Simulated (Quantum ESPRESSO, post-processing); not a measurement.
# Complex bands of NaCaBr3 (cubic perovskite type) under compression and tension, part 4 of 4

How does squeezing or stretching NaCaBr3 (cubic perovskite type) change its quality as a tunnel barrier?

Quantum ESPRESSO 7.5; plane-wave DFT, PBE, GBRV ultrasoft pseudopotentials.

So far. Step 6 (Ground state, a = 5.6 Å): The run needed 9 iterations to bring the estimated error under 1e-09 Ry.

The structure was built from a prototype and need not be the compound's stable phase.

### 10. SCF with pw.x, a = 5.936 Å

a4.scf.in

```
&control
  prefix = 'a4.scf'
  outdir = './out'
  pseudo_dir = './pseudo'
  calculation = 'scf'
  tprnfor = .true.
/
&system
  ibrav = 0
  nat = 5
  ntyp = 3
  ecutwfc = 40
  ecutrho = 200
  occupations = 'fixed'
  nbnd = 24
/
&electrons
  conv_thr = 1e-09
  mixing_beta = 0.6
  electron_maxstep = 120
/
ATOMIC_SPECIES
  Na  22.9898  na_pbe_v1.5.uspp.F.UPF
  Br  79.9040  br_pbe_v1.4.uspp.F.UPF
  Ca  40.0780  ca_pbe_v1.uspp.F.UPF
CELL_PARAMETERS angstrom
  5.93600000000000 0.00000000000000 0.00000000000000
  0.00000000000000 5.93600000000000 0.00000000000000
  0.00000000000000 0.00000000000000 5.93600000000000
ATOMIC_POSITIONS crystal
  Na  0.000000000000 0.000000000000 0.000000000000
  Br  0.500000000000 0.500000000000 0.000000000000
  Ca  0.500000000000 0.500000000000 0.500000000000
  Br  0.500000000000 0.000000000000 0.500000000000
  Br  0.000000000000 0.500000000000 0.500000000000
K_POINTS automatic
  6 6 6 0 0 0
```

Started as:

```console
$ OMP_NUM_THREADS=1 mpirun -n 4 pw.x -nk 4 -in a4.scf.in > a4.scf.out
```

What it wrote:

```text
[banner, memory and clock lines left out]
Program PWSCF v.7.5 starts
[...]
Message from routine setup:
[...]
number of electrons       =        40.00
     number of Kohn-Sham states=           24
     kinetic-energy cutoff     =      40.0000  Ry
     charge density cutoff     =     200.0000  Ry
[...]
number of k points=    20
[...]
Dense  grid:    67451 G-vectors     FFT dimensions: (  54,  54,  54)
[...]
Starting wfcs are   27 randomized atomic wfcs
[...]
estimated scf accuracy    <       0.16637198 Ry
[...]
estimated scf accuracy    <       0.01608879 Ry
[...]
estimated scf accuracy    <       0.00151340 Ry
[...]
estimated scf accuracy    <       0.00010012 Ry
[...]
estimated scf accuracy    <       0.00000222 Ry
[...]
estimated scf accuracy    <       0.00000084 Ry
[...]
estimated scf accuracy    <       0.00000004 Ry
[...]
highest occupied, lowest unoccupied level (ev):     0.1154    3.0951
!    total energy              =    -311.42328855 Ry
     estimated scf accuracy    <          8.0E-10 Ry
[...]
one-electron contribution =    -160.86498730 Ry
     hartree contribution      =      88.41914978 Ry
     xc contribution           =    -104.65700532 Ry
     ewald contribution        =    -134.32044571 Ry
     convergence has been achieved in   8 iterations
[...]
Total force =     0.000000     Total SCF correction =     0.000000
[...]
```

Run time: 12 s. Hardware: 4 MPI ranks of Intel Xeon 6975P-C (Granite Rapids), shared host; peak memory 0.52 GiB; 45 s of CPU time.

Read from the output:

* free energy: -4237.1297 eV
* valence top, on the run's zero: 0.1154 eV
* conduction bottom, on the run's zero: 3.095 eV
* gap by band count: 2.980 eV

### 11. Complex bands with pwcond.x, a = 5.936 Å

a4.cbs.in

```
&inputcond
  outdir = './out'
  prefixl = 'a4.scf'
  band_file = 'a4.cbs'
  ikind = 0
  ewind = 4.0
  epsproj = 1e-05
  nz1 = 7
  energy0 = 5.98
  denergy = -0.23
/
3
  0.00000000 0.00000000 1.00000000
  0.50000000 0.00000000 1.00000000
  0.50000000 0.50000000 1.00000000
31
```

Started as:

```console
$ OMP_NUM_THREADS=1 mpirun -n 4 pwcond.x -in a4.cbs.in > a4.cbs.out
```

What it wrote:

```text
[banner, memory and clock lines left out]
Program PWCOND v.7.5 starts
[citation notice left out]

[...]
./out/a4.scf.save/

     IMPORTANT: XC functional enforced from input :
     Exchange-correlation= PBE
                           (   1   4   3   4   0   0   0)
     Any further DFT definition will be discarded
     Please, verify this is what you really want

     Reading collected, re-writing distributed wavefunctions

===== INPUT FILE containing the left lead =====

     GEOMETRY:

     lattice parameter (alat)  =      11.2174  a.u.
[...]
Right moving states:
   k1(2pi/a)   k2(2pi/a)   E-Ef (eV)
   0.0178224  -0.0000000  -0.6900000
   0.0178224  -0.0000000  -0.6900000
 Left moving states:
   k1(2pi/a)   k2(2pi/a)   E-Ef (eV)
  -0.0178224  -0.0000000  -0.6900000
  -0.0178224  -0.0000000  -0.6900000

---  E-Ef =   -0.9200000  k =    0.5000000   0.5000000
---  ie =         31  ik =          3
 Nchannels of the left tip =            2
 Right moving states:
   k1(2pi/a)   k2(2pi/a)   E-Ef (eV)
  -0.0852362   0.0000000  -0.9200000
  -0.0852362   0.0000000  -0.9200000
 Left moving states:
   k1(2pi/a)   k2(2pi/a)   E-Ef (eV)
   0.0852362   0.0000000  -0.9200000
   0.0852362   0.0000000  -0.9200000

[...]
```

The job ended after 14 min (4 MPI ranks; peak memory 0.85 GiB; 55 min of CPU time).

Read from the output:

| Property | Result |
| --- | --- |
| peak of the smallest κ at the zone centre | 0.291 Å⁻¹ |
| peak of the smallest κ at (1/2, 0) | 0.37 Å⁻¹ |
| peak of the smallest κ at (1/2, 1/2) | 0.446 Å⁻¹ |

K across = (0, 0) in the cell's reciprocal vectors; values within 0.0025 1/Å of each other count once, columns are sorted by size at each energy, a dash where no further value was kept. The Im kz of the slowest decaying states by energy, zero at the highest filled level of the SCF mesh:

| energy (eV) | decay 1 (Å⁻¹) | decay 2 (Å⁻¹) | decay 3 (Å⁻¹) |
| --- | --- | --- | --- |
| -0.92 | 0.197 | 0.477 | 0.513 |
| -0.69 | 0.367 | 0.505 | 0.845 |
| -0.23 | 0.101 | 0.198 | 0.391 |
| 0.00 | 0.183 | 0.319 | 0.483 |
| 0.46 | 0.253 | 0.421 | 0.534 |
| 0.69 | 0.271 | 0.449 | 0.528 |
| 1.15 | 0.289 | 0.481 | 0.509 |
| 1.38 | 0.291 | 0.488 | 0.496 |
| 1.61 | 0.288 | 0.481 | 0.492 |
| 2.07 | 0.267 | 0.446 | 0.489 |
| 2.30 | 0.245 | 0.427 | 0.482 |
| 2.76 | 0.155 | 0.389 | 0.461 |
| 2.99 | 0.371 | 0.446 | 0.594 |
| 3.45 | 0.337 | 0.405 | 0.573 |
| 3.68 | 0.32 | 0.379 | 0.561 |
| 3.91 | 0.302 | 0.346 | 0.547 |
| 4.37 | 0.056 | 0.253 | 0.26 |
| 4.60 | 0.076 | 0.175 | 0.235 |
| 5.06 | 0.171 | 0.451 | 0.668 |
| 5.29 | 0.123 | 0.422 | 0.54 |
| 5.75 | 0.172 | 0.359 | 0.419 |
| 5.98 | 0.224 | 0.368 | 0.558 |

### 12. The series side by side

Energy, gap and decay by lattice constant:

| a (Å) | energy over the lowest (eV a cell) | gap on the mesh (eV) | slowest κ at mid-gap (1/Å) | at k across | peak of κ at the zone centre (1/Å) |
| --- | --- | --- | --- | --- | --- |
| 5.264 | 0.689 | 3.12 | 0.269 | the zone centre | 0.270 |
| 5.432 | 0.204 | 3.11 | 0.276 | the zone centre | 0.276 |
| 5.600 | 0.000 | 3.08 | 0.282 | the zone centre | 0.282 |
| 5.768 | 0.004 | 3.04 | 0.286 | the zone centre | 0.287 |
| 5.936 | 0.160 | 2.98 | 0.290 | the zone centre | 0.291 |

### 13. By hand

Through 10 Å of barrier T ∝ exp(−2κd) is exp(−20 × 0.269) = 0.0046 at a = 5.264 Å and exp(−20 × 0.290) = 0.003 at 5.936 Å, interfaces aside.

### 14. Outcome

| Property | Result |
| --- | --- |
| lattice constant of least energy | 5.678 Å |
| at a = 5.264 Å: gap, slowest decay at mid-gap | 3.12 eV, 0.269 1/Å |
| at a = 5.432 Å: gap, slowest decay at mid-gap | 3.11 eV, 0.276 1/Å |
| at a = 5.600 Å: gap, slowest decay at mid-gap | 3.08 eV, 0.282 1/Å |
| at a = 5.768 Å: gap, slowest decay at mid-gap | 3.04 eV, 0.286 1/Å |
| at a = 5.936 Å: gap, slowest decay at mid-gap | 2.98 eV, 0.290 1/Å |

What this shows: At a = 5.600 Å, the point nearest the energy minimum, the gap is 3.08 eV and the slowest state decays with κ = 0.282 1/Å at mid-gap (PBE, GBRV ultrasoft). A third-order Birch-Murnaghan fit puts the least energy at a = 5.678 Å. As the lattice grows from 5.26 to 5.94 Å the gap falls (3.12 to 2.98 eV) and the slowest decay at mid-gap rises (0.269 to 0.290 1/Å). Of the three points across the current, the slowest decay belongs to the zone centre throughout. In a two-band model κ at mid-gap is 0.5123 √(m* E_g/4) with m* in electron masses; the values here ask for m* of 0.35 to 0.43, while κ/E_g runs from 0.086 to 0.097 1/(Å eV). κ at mid-gap is interpolated between grid points. Where the gap is indirect this mass is a fitting number, not a band mass. The cubic structure is imposed; its stability was not tested, and many such compounds tilt or take other structures. Only three points across the current were solved, and the gap is that of the SCF mesh. A semilocal gap is too small, and so are decay constants deep inside it. Spin-orbit coupling is left out; depending on the atoms that carry the levels of interest, it can split and shift them by tens to hundreds of meV.

[Logs are printed without paths, hosts, clocks, repeated set-up lines and the standing remarks that a program may print on its own settings, such as how far it seeks lower states.]

[Hosts, paths, dates, database ids (printed as entryN), source tags and the programs' standing remarks are cut or masked in the printed files.]

[Maps of the electrostatic potential energy from the unnamed code leave out the sawtooth potential of an applied field or a dipole correction, so their vacuum need not be flat; planar profiles and work functions include it.]
